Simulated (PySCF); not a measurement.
Gas-phase reaction: 2 SiH₂ + H₂ = 2 SiH₃

Method: PySCF energies plus ideal-gas RRHO corrections (1 bar). The comparison is the NASA 1993 polynomial table, which mixes measured and estimated data. After a fit of one offset per element over all species, the range-separated, M06-2X, PBE0/def2-QZVP and CCSD(T)/def2-TZVPP enthalpies, where run, lie to one side of the table for SiH₃ (-20 kJ/mol): a fault of the table's entry, another state or a shared error of the levels is possible; this was not checked at source. † marks an energy on the PBE0/def2-TZVP geometry and frequencies; other levels use their own. 6-31G* has spherical d functions here. Open shells (unrestricted): SiH₃ (multiplicity 2); the rest are closed-shell singlets. B3LYP is the form with VWN-RPA correlation. For this reaction the table lies outside the span of B3LYP, CCSD(T), M06-2X, MP2, PBE0, r2SCAN, ωB97M-V, ωB97X-V in their largest bases here; which side is off was not settled. The table's entry may be an old estimate for SiH₂, SiH₃ (not checked at source).

B3LYP/6-31G* gives ΔH°(298 K) = -149.3 kJ.

Problem. What does LDA/def2-TZVP† give, and where does the table lie?

Solution. LDA/def2-TZVP†: -185.7 kJ. Table: -72.0 kJ.
